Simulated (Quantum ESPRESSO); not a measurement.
Cs₂RbScF₆, space group Fm-3m (No. 225):

```yaml
crystal:
  lattice:
    - [0.00000, 4.75953, 4.75953]
    - [4.75953, 0.00000, 4.75953]
    - [4.75953, 4.75953, 0.00000]
  atoms:
    - { symbol: Cs, position: [0.75000, 0.75000, 0.75000] }
    - { symbol: Cs, position: [0.25000, 0.25000, 0.25000] }
    - { symbol: Rb, position: [0.50000, 0.50000, 0.50000] }
    - { symbol: Sc, position: [0.00000, 0.00000, 0.00000] }
    - { symbol: F, position: [0.78518, 0.21482, 0.21482] }
    - { symbol: F, position: [0.21482, 0.78518, 0.78518] }
    - { symbol: F, position: [0.21482, 0.78518, 0.21482] }
    - { symbol: F, position: [0.78518, 0.21482, 0.78518] }
    - { symbol: F, position: [0.21482, 0.21482, 0.78518] }
    - { symbol: F, position: [0.78518, 0.78518, 0.21482] }
```
Geometry: a computed entry of the Materials Project; it was not checked against measured cells. It is Cs2RbScF6 in Fm-3m; whether this form has been observed was not checked. Stability against distortions was not tested. The run has no spin polarisation.

```csv
site,Wyckoff letter,site symmetry
Cs,c,-43m
Rb,b,m-3m
Sc,a,m-3m
F,e,4mm
```

Cores are frozen. Against all-electron runs on small test molecules, this scheme's |Vzz| missed by −6 to +4 % (−29 % in KF) on F.

### Question
Where does symmetry force the field gradient to vanish or to be axial, and what does the PAW reconstruction of the field gradient on a scalar-relativistic PBE ground state (a modified build of Quantum ESPRESSO, JTH datasets) give?

### Answer
```
site                                by symmetry  Vzz (a.u.)   η_Q
----  -----------------------------------------  ----------  ----
Cs                        vanishes (cubic site)           0     –
Rb                        vanishes (cubic site)           0     –
Sc                        vanishes (cubic site)           0     –
F     axial, η = 0 (an axis of order 3 or more)       0.195  0.00
```
